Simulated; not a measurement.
System: BiCl$_{2}$, net charge -1, singlet state. 
Coordinates optimised at B3LYP-D3(BJ)/def2-TZVP:
```
Bi
Cl 1 2.5854
Cl 1 2.5854 2 101.22
```
Charge -1, spin multiplicity 1.

Basis-set convergence of Hartree-Fock and CCSD correlation energies (hartree) with the program. Correlated levels leave the core frozen unless marked. No spin-orbit coupling. The frozen core is the preceding noble-gas configuration, with the filled d and f shells of earlier blocks. In def2 rows, elements after Kr have scalar-relativistic effective core potentials. This anion needs diffuse functions, which these sets lack.

The Hartree-Fock reference is unstable (checked in the largest basis), which strains HF and MP2. 

```tsv
basis	functions	E(HF)	E(corr, CCSD)
def2-SVP	62	-1132.37650	-0.36530
def2-TZVPP	134	-1132.70987	-0.52063
def2-QZVPP	222	?	?
```

Q: Fill in the missing entries.

A: 
- def2-QZVPP, E(HF): -1132.74051
- def2-QZVPP, E(corr, CCSD): -0.56993
